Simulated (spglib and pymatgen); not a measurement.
```cif
data_AlCu4Sm
_chemical_formula_sum 'Sm1 Al1 Cu4'
_space_group_name_H-M_alt 'P-6m2'
_space_group_IT_number 187
_space_group_name_Hall 'P -6 2'
_cell_length_a 5.27312
_cell_length_b 5.27312
_cell_length_c 3.99593
_cell_angle_alpha 90.000
_cell_angle_beta 90.000
_cell_angle_gamma 120.000
loop_
_atom_site_label
_atom_site_type_symbol
_atom_site_symmetry_multiplicity
_atom_site_Wyckoff_symbol
_atom_site_fract_x
_atom_site_fract_y
_atom_site_fract_z
_atom_site_occupancy
Sm1 Sm 1 e 0.66667 0.33333 0.00000 1
Al1 Al 1 a 0.00000 0.00000 0.00000 1
Cu1 Cu 1 c 0.33333 0.66667 0.00000 1
Cu2 Cu 3 k 0.16792 0.33583 0.50000 1
```

Question: What layers does a cut along (101) meet, and what is the surface unit cell?

Answer: Surface mesh 5.273 Å × 6.616 Å, angle 113.5°, area 32.00 Å². The stacking repeats (up to a lateral shift) every 3.007 Å. Layers (atoms within 0.1 Å grouped), per mesh:

```
layer  height (Å)   atoms  gap to next (Å)
-----  ----------  ------  ---------------
1            0.00  Sm Cu2             1.00
2            1.00      Al             0.49
3            1.50      Cu             0.51
4            2.00      Cu             1.00
```

Structure: Materials Project mp-1219115, relaxed with DFT. Worked out with spglib and pymatgen to 0.01 Å.
